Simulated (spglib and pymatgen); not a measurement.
An unreduced description of a crystal follows.

```xyz
36
Lattice="11.6062 0.0000 10.1443 11.6062 3.6168 0.0000 11.6062 3.6168 10.1443" Properties=species:S:1:pos:R:3 pbc="T T T"
Co    12.9302     2.9186    10.1908
Co    14.4611     1.1101    11.0399
Co    20.8897     4.7270    10.4282
Co    26.6928     4.7270    17.4115
Co    11.4725     1.1101     9.1307
Co     9.5923     2.9186     2.1950
Co    16.0209     2.9186    11.7277
Co    15.3617     2.9186     9.2322
Co    19.0095     2.9186    13.6368
Co    13.2064     2.9186     4.0585
Co    20.9234     4.7270    14.3043
Co    26.7265     4.7270    13.5354
Co    23.3549     4.7270    15.2630
Co    21.1648     6.5354     8.4632
Co    15.3954     2.9186     5.3560
Co    30.3395     6.5354    17.6489
Co    10.2178     2.9186     5.9677
Co     5.9456     1.1101     2.4324
Co    17.2756     4.7270     8.5647
Co     8.6580     1.1101     6.6555
P     10.9862     2.9186     3.9693
P     22.2975     6.5354    10.3592
P     25.5194     6.5354    12.1913
P     10.7657     1.1101     7.1191
P     13.6927     1.1101     9.0414
P     16.7893     2.9186    13.7261
P     16.4945     2.9186     7.3362
P     19.7163     2.9186    15.6484
P     16.5687     4.7270    10.5763
P     19.7906     4.7270    12.4083
P     25.5937     4.7270    15.4314
P     19.4958     4.7270     8.6539
Tm    17.5820     4.7270     5.4869
Tm    12.9000     2.9186     7.1363
Tm    23.3850     4.7270    12.2085
Tm    18.7031     2.9186    10.5590
```

Task: What is the symmetry of this crystal? Give space group, standard cell and sites.

Result: Orthorhombic, point group mmm, Pearson symbol oP36; the primitive cell holds 36 atoms. Sites, in one of the equivalent choices of origin:

Space group Pnma (No. 62); a = 11.606 Å, b = 3.617 Å, c = 10.144 Å, α = 90.00°, β = 90.00°, γ = 90.00°

| atom | site | symmetry | x | y | z |
|---|---|---|---|---|---|
| Tm | 4c | .m. | 0.2017 | 0.2500 | 0.9187 |
| Co | 4c | .m. | 0.0104 | 0.7500 | 0.2879 |
| Co | 4c | .m. | 0.4867 | 0.2500 | 0.4058 |
| Co | 4c | .m. | 0.1753 | 0.2500 | 0.2221 |
| Co | 4c | .m. | 0.1991 | 0.2500 | 0.6176 |
| Co | 4c | .m. | 0.4328 | 0.2500 | 0.0339 |
| P | 4c | .m. | 0.1144 | 0.2500 | 0.4204 |
| P | 4c | .m. | 0.3666 | 0.2500 | 0.2309 |
| P | 4c | .m. | 0.1080 | 0.7500 | 0.1010 |

Coordinates from mp-1195792 of the Materials Project (computed, not measured). Analysis: spglib and pymatgen, 0.01 Å.
